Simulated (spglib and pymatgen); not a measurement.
Rb₄Mn(MoO₄)₃: trigonal, a = 6.2226 Å, b = 6.2226 Å, c = 24.2245 Å, α = 90.00°, β = 90.00°, γ = 120.00°.

Q: Compute d for (-2 2 1) and (013) and their interplanar angle.

A: d(-2 2 1) = 2.678 Å, d(013) = 4.482 Å, angle between normals 61.7°; both lie in the zone [5 6 -2].

Q: Compute d for (032) and (0 -1 1) and their interplanar angle.

A: d(032) = 1.777 Å, d(0 -1 1) = 5.260 Å, angle between normals 159.0°; both lie in the zone [100].

Q: Give the spacings of the planes (021) and (320) and the angle between them.

A: d(021) = 2.678 Å, d(320) = 1.236 Å, angle between normals 37.1°; both lie in the zone [-2 3 -6].

The structure is the DFT-relaxed one (GGA, GGA+U or r2SCAN) of Materials Project entry mp-1219695. Analysis: spglib and pymatgen, 0.01 Å.
